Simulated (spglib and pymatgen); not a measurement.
The cell below is in an arbitrary setting: basis, origin, orientation and order of atoms are not standard.

```
CELL_PARAMETERS angstrom
      2.13944    10.55523    -2.71030
     -3.89388     0.42159    -1.43186
      0.67333    -9.03933     7.65266
ATOMIC_POSITIONS crystal
  Ce 0.64956 0.60501 0.77280
  Ce 0.98636 0.26821 0.43600
  Ge 0.26066 0.99391 0.16170
  Ge 0.10146 0.65311 0.32090
  Ge 0.76076 0.99381 0.66160
  Ge 0.53446 0.22011 0.88790
  Ge 0.87516 0.87941 0.54720
  Ge 0.37526 0.87931 0.04710
  Ni 0.42756 0.32701 0.99480
  Ni 0.20836 0.54621 0.21400
```

### Question
Reduce this cell to its standard setting and name the space group.

### Answer
Orthorhombic, point group mmm, Pearson symbol oS20; the primitive cell holds 10 atoms. Sites, in one of the equivalent choices of origin:

Space group Cmmm (No. 65); a = 4.153 Å, b = 21.820 Å, c = 4.170 Å, α = 90.00°, β = 90.00°, γ = 90.00°

```csv
atom,site,symmetry,x,y,z
Ce,4j,m2m,0.5000,0.1684,0.5000
Ni,4i,m2m,0.0000,0.1096,0.0000
Ge,4j,m2m,0.5000,0.4427,0.5000
Ge,4i,m2m,0.0000,0.2165,0.0000
Ge,4i,m2m,0.0000,0.4428,0.0000
```

Coordinates from mp-1205748 of the Materials Project (computed, not measured). (spglib and pymatgen; tolerance 0.01 Å.)
